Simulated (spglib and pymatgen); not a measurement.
Space group Im-3 (No. 204); a = 7.404 Å, b = 7.404 Å, c = 7.404 Å, α = 90.00°, β = 90.00°, γ = 90.00°

```
atom  site  symmetry       x       y       z
----  ----  --------  ------  ------  ------
Mn      2a      m-3.  0.0000  0.0000  0.0000
Al     24g       m..  0.0000  0.3049  0.1852
```

In the conventional cell, repeated periodically, the Mn atom at (0.0000, 0.0000, 0.0000) of the first cell is replaced by Sc; no atom relaxes.

Task: Which space group has the crystal after this change?

Result: Cubic, point group m-3 (order 24, from 24), Pearson symbol cP26. (No energy is implied.) Sites in one of the equivalent settings:

Space group Pm-3 (No. 200); a = b = c = 7.4042 Å, α = β = γ = 90.00°

```csv
atom,site,symmetry,x,y,z
Sc,1a,m-3.,0.0000,0.0000,0.0000
Al,12k,m..,0.1951,0.3148,0.5000
Al,12j,m..,0.0000,0.3049,0.1852
Mn,1b,m-3.,0.5000,0.5000,0.5000
```

Structure: Materials Project mp-1104165, relaxed with DFT. By spglib and pymatgen, symprec 0.01 Å.
